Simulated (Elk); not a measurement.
## A self-consistent single point of LiBr (I4mm, 2 atoms in the cell) with Elk

Method of the run: PBEsol, all-electron FP-LAPW, Elk's shipped species files, default APW+lo basis in Elk.

Input:

```
tasks
  0

xctype
  22

rgkmax
  7.0

stype
  3

swidth
  0.000734986

scale
  7.327261936

avec
    0.0000000000    0.7071067812    0.7071067812
    0.7071067812    0.0000000000    0.7071067812
    0.7071067812    0.7071067812    0.0000000000

sppath
  'species/'

atoms
  2   : nspecies
  'Li.in'   : spfname
  1   : natoms; atposl, bfcmt below
  0.0091180000  0.0091180000  -0.0091180000    0.0 0.0 0.0
  'Br.in'   : spfname
  1   : natoms; atposl, bfcmt below
  0.5000000000  0.5000000000  0.5000000000    0.0 0.0 0.0

ngridk
  4 4 4
```

Log, with long lists cut:

```
│ Elk code version 10.2.4 │

All units are atomic (Hartree, Bohr, etc.)

│ Ground-state run starting from atomic densities │

Lattice vectors :
   0.000000000       5.181156603       5.181156603
   5.181156603       0.000000000       5.181156603
   5.181156603       5.181156603       0.000000000

Unit cell volume      :    278.1699121
Brillouin zone volume :   0.8917219391

Muffin-tin inner radius fraction :   0.1000000000E-01

Nuclei treated as point charges

Species :    1 (Li)
 parameters loaded from : Li.in
 name : lithium
 nuclear charge    :   -3.000000000
 electronic charge :    3.000000000
 atomic mass :    12652.66897
 muffin-tin radius :    1.800000000
 number of radial points in muffin-tin :    297
 atomic positions (lattice), magnetic fields (Cartesian) :
   1 :   0.00000000  0.00000000  0.00000000    0.00000000  0.00000000  0.00000000

Species :    2 (Br)
 parameters loaded from : Br.in
 name : bromine
 nuclear charge    :   -35.00000000
 electronic charge :    35.00000000
 atomic mass :    145656.0815
 muffin-tin radius :    2.400000000
 number of radial points in muffin-tin :    497
 atomic positions (lattice), magnetic fields (Cartesian) :
   1 :   0.49088200  0.49088200  0.50911800    0.00000000  0.00000000  0.00000000

Total number of atoms per unit cell :    2

Spin treatment :
 spin-unpolarised

Number of Bravais lattice symmetries :   48
Number of crystal symmetries         :    8
Crystal has no inversion symmetry
Complex Hermitian eigensolver will be used

k-point grid :      4     4     4
k-point offset :    0.000000000       0.000000000       0.000000000
k-point set is reduced with full crystal symmetry group
Total number of k-points :       18

Muffin-tin radius times maximum |G+k| :    7.000000000
 using average radius
Maximum |G+k| for APW functions       :    3.333333333
Maximum (1/2)|G+k|²                   :    5.555555556
Maximum |G| for potential and density :    12.00000000
 potential will be trimmed for |G| > 2 gkmax
Constant for pseudocharge density :    7
Radial integration step length :    4

G-vector grid sizes :     28    28    28
Number of G-vectors :     7991

Maximum angular momentum used for
 APW functions                      :    8
 outer part of muffin-tin           :    6
 inner part of muffin-tin           :    1

Total nuclear charge    :   -38.00000000
Total core charge       :    18.00000000
Total valence charge    :    20.00000000
Total excess charge     :    0.000000000
Total electronic charge :    38.00000000

Effective Wigner radius, rₛ :    1.204516210

Number of empty states         :    8
Total number of valence states :   18
Total number of core states    :   18

Total number of local-orbitals :   20

Exchange-correlation functional :     22     0     0
 PBEsol, Phys. Rev. Lett. 100, 136406 (2008)
 gradient requirement :    1
 generalised gradient approximation (GGA)

Smearing type :    3
 Fermi-Dirac
Smearing width :   0.7349860000E-03
Effective electronic temperature (K) :    232.0902224

Mixing type :    3
 Broyden mixing, J. Phys. A: Math. Gen. 17, L317 (1984)

Kohn-Sham potential initialised from atomic data

│ Self-consistent loop started │
│ Loop number : 1 │
 total energy                :     -2615.60257311
│ Loop number : 2 │
 total energy                :     -2615.58138523
RMS change in Kohn-Sham potential (target) :    24.60674269     (  0.1000000000E-05)
Absolute change in total energy (target)   :   0.2118787816E-01 (  0.1000000000E-03)
│ Loop number : 3 │
 total energy                :     -2614.12194890
RMS change in Kohn-Sham potential (target) :    12.36904264     (  0.1000000000E-05)
Absolute change in total energy (target)   :    1.464733297     (  0.1000000000E-03)
│ Loop number : 4 │
 total energy                :     -2613.09791130
RMS change in Kohn-Sham potential (target) :    4.187728394     (  0.1000000000E-05)
Absolute change in total energy (target)   :    1.390220930     (  0.1000000000E-03)
│ Loop number : 5 │
 total energy                :     -2612.70455038
RMS change in Kohn-Sham potential (target) :    1.074888161     (  0.1000000000E-05)
Absolute change in total energy (target)   :   0.7409161507     (  0.1000000000E-03)
│ Loop number : 6 │
 total energy                :     -2612.59352065
RMS change in Kohn-Sham potential (target) :   0.2223779781     (  0.1000000000E-05)
Absolute change in total energy (target)   :   0.2962587638     (  0.1000000000E-03)
│ Loop number : 7 │
 total energy                :     -2612.56178369
RMS change in Kohn-Sham potential (target) :   0.1731856190E-01 (  0.1000000000E-05)
Absolute change in total energy (target)   :   0.1058016574     (  0.1000000000E-03)
│ Loop number : 8 │
 total energy                :     -2612.55859576
RMS change in Kohn-Sham potential (target) :   0.9047121335E-02 (  0.1000000000E-05)
Absolute change in total energy (target)   :   0.2963833838E-01 (  0.1000000000E-03)
│ Loop number : 9 │
 total energy                :     -2612.55497304
RMS change in Kohn-Sham potential (target) :   0.8787004889E-03 (  0.1000000000E-05)
Absolute change in total energy (target)   :   0.1103231167E-01 (  0.1000000000E-03)
│ Loop number : 10 │
 total energy                :     -2612.55476428
RMS change in Kohn-Sham potential (target) :   0.2052690405E-03 (  0.1000000000E-05)
Absolute change in total energy (target)   :   0.2966835073E-02 (  0.1000000000E-03)
│ Loop number : 11 │
 total energy                :     -2612.55472561
RMS change in Kohn-Sham potential (target) :   0.5283647091E-04 (  0.1000000000E-05)
Absolute change in total energy (target)   :   0.7803813346E-03 (  0.1000000000E-03)
│ Loop number : 12 │
 total energy                :     -2612.55472478
RMS change in Kohn-Sham potential (target) :   0.3419312494E-04 (  0.1000000000E-05)
Absolute change in total energy (target)   :   0.1959192782E-03 (  0.1000000000E-03)
│ Loop number : 13 │
 total energy                :     -2612.55472309
RMS change in Kohn-Sham potential (target) :   0.1848762457E-05 (  0.1000000000E-05)
Absolute change in total energy (target)   :   0.5067603297E-04 (  0.1000000000E-03)
│ Loop number : 14 │
 total energy                :     -2612.55472354
RMS change in Kohn-Sham potential (target) :   0.6695884977E-06 (  0.1000000000E-05)
Absolute change in total energy (target)   :   0.1221280900E-04 (  0.1000000000E-03)
Convergence targets achieved

│ Loop number : 15 │

Energies :
 Fermi                       :     0.447973621688E-01
 sum of eigenvalues          :     -1517.53799190
 electron kinetic            :      2677.92397510
 core electron kinetic       :      2433.54060179
 Coulomb                     :     -5198.05051550
 Coulomb potential           :     -4074.24403178
 nuclear-nuclear             :     -250.874258767
 electron-nuclear            :     -5820.10848168
 Hartree                     :      872.932224953
 Madelung                    :     -3160.92849961
 xc potential                :     -121.217935219
 exchange                    :     -90.3936672009
 correlation                 :     -2.03451657387
 electron entropic           :    -0.159466756193E-11
 total energy                :     -2612.55472417

Density of states at Fermi energy :   0.1360562355E-06
 (states/Hartree/unit cell)

Estimated indirect band gap :   0.1747499197
 from k-point      1 to k-point      1
Estimated direct band gap   :   0.1747499197
 at k-point      1

Charges :
 core                        :    18.00000000
 valence                     :    20.00000000
 interstitial                :    2.379449231
 muffin-tins (core leakage)
  species :    1 (Li)
   atom    1                 :    2.094279871     (   0.000000000    )
  species :    2 (Br)
   atom    1                 :    33.52627090     (  0.2344461213E-04)
 total in muffin-tins        :    35.62055077
 total calculated charge     :    37.98969740
 total charge                :    38.00000000
 error                       :   0.1030260010E-01

│ Self-consistent loop stopped │
```

The run converged in 15 iterations. The count includes the last loop, which Elk runs after its targets are met.

The starting cell has typed, rounded lattice constants, without a prior relaxation at this level. Its lattice was rescaled by up to half a per cent. One atom was moved a little off its site on purpose. Values depend on the basis (sphere radii, cutoffs, local orbitals), which need not be converged.
